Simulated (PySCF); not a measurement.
Gas-phase reaction: 2 AgF → Ag₂ + F₂

Method: PySCF energies (xtb for GFN2) plus ideal-gas RRHO corrections (1 bar). † marks an energy on the PBE0/def2-TZVP geometry and frequencies; other levels use their own. All species are closed-shell singlets. Ag: scalar-relativistic def2 core potential, no spin-orbit coupling.

ωB97X-V/def2-TZVP† gives ΔH°(298 K) = 368 kJ.

Problem. What do r2SCAN/def2-TZVP†, GFN2-xTB, LDA/def2-TZVP† give?

Solution. r2SCAN/def2-TZVP†: 322 kJ; GFN2-xTB: 308 kJ; LDA/def2-TZVP†: 279 kJ. For scale, ΔH°(298 K) is 368 kJ at this level, 357 kJ at ωB97M-V/def2-TZVP†, and runs from 279 to 422 kJ over the 18 levels computed.
